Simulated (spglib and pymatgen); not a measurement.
## CeCuSn structure problem

Space group P6₃mc (No. 186); a = 4.5827 Å, b = 4.5827 Å, c = 7.6872 Å, α = 90.00°, β = 90.00°, γ = 120.00°

| atom | site | symmetry | x | y | z |
|---|---|---|---|---|---|
| Ce | 2a | 3m. | 0.0000 | 0.0000 | 0.4877 |
| Cu | 2b | 3m. | 0.3333 | 0.6667 | 0.2947 |
| Sn | 2b | 3m. | 0.6667 | 0.3333 | 0.2253 |

**Question.** List the strongest reflections for Cu Kα radiation (λ = 1.54184 Å).

**Answer.** Simulated powder pattern, Cu Kα, λ = 1.54184 Å (kinematic, ideal powder, no thermal factors, no anomalous dispersion; the 30 strongest lines at most, above 1 %, up to 2θ = 90°):

```
2θ (°)  d (Å)  I/Imax (%)         hkl
------  -----  ----------  ----------
22.40   3.969         4.5  (1 0 -1 0)
23.14   3.844         1.5      (0002)
25.25   3.526          12  (1 0 -1 1)
32.43   2.761         100  (1 0 -1 2)
39.32   2.291          63  (1 1 -2 0)
41.97   2.153          11  (1 0 -1 3)
46.12   1.968         1.3  (1 1 -2 2)
47.30   1.922         8.0      (0004)
47.31   1.921         2.1  (2 0 -2 1)
51.85   1.763          26  (2 0 -2 2)
52.94   1.730         3.0  (1 0 -1 4)
58.86   1.569         3.9  (2 0 -2 3)
63.14   1.472          20  (1 1 -2 4)
63.15   1.472         1.8  (2 1 -3 1)
65.06   1.434         5.4  (1 0 -1 5)
66.97   1.397          24  (2 1 -3 2)
67.90   1.381         1.4  (2 0 -2 4)
71.29   1.323          10  (3 0 -3 0)
73.10   1.295         4.0  (2 1 -3 3)
78.44   1.219         4.7  (1 0 -1 6)
78.74   1.215         3.1  (2 0 -2 5)
81.38   1.182         1.8  (2 1 -3 4)
84.58   1.146         6.6  (2 2 -4 0)
```

Coordinates from mp-22683 of the Materials Project (computed, not measured). Analysis: spglib and pymatgen, 0.01 Å.
